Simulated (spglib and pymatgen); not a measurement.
# HoBi2BrO4 in P4/mmm

```cif
data_Bi2BrHoO4
_chemical_formula_sum 'Ho1 Bi2 Br1 O4'
_space_group_name_H-M_alt 'P4/mmm'
_space_group_IT_number 123
_space_group_name_Hall '-P 4 2'
_cell_length_a 3.90555
_cell_length_b 3.90555
_cell_length_c 9.33997
_cell_angle_alpha 90.000
_cell_angle_beta 90.000
_cell_angle_gamma 90.000
loop_
_atom_site_label
_atom_site_type_symbol
_atom_site_symmetry_multiplicity
_atom_site_Wyckoff_symbol
_atom_site_fract_x
_atom_site_fract_y
_atom_site_fract_z
_atom_site_occupancy
Ho1 Ho 1 a 0.00000 0.00000 0.00000 1
Bi1 Bi 2 h 0.50000 0.50000 0.26753 1
Br1 Br 1 b 0.00000 0.00000 0.50000 1
O1 O 4 i 0.00000 0.50000 0.14682 1
```

**Question.** What layers does a cut along (001) meet, and what is the surface unit cell?

**Answer.** Surface mesh 3.906 Å × 3.906 Å, angle 90.0°, area 15.25 Å². The stacking repeats (up to a lateral shift) every 9.340 Å. Layers (atoms within 0.1 Å grouped), per mesh:

```tsv
layer	height (Å)	atoms	gap to next (Å)
1	0.00	Br	2.17
2	2.17	Bi	1.13
3	3.30	O2	1.37
4	4.67	Ho	1.37
5	6.04	O2	1.13
6	7.17	Bi	2.17
```

The structure is the DFT-relaxed one (GGA, GGA+U or r2SCAN) of Materials Project entry mp-546625. By spglib and pymatgen, symprec 0.01 Å.
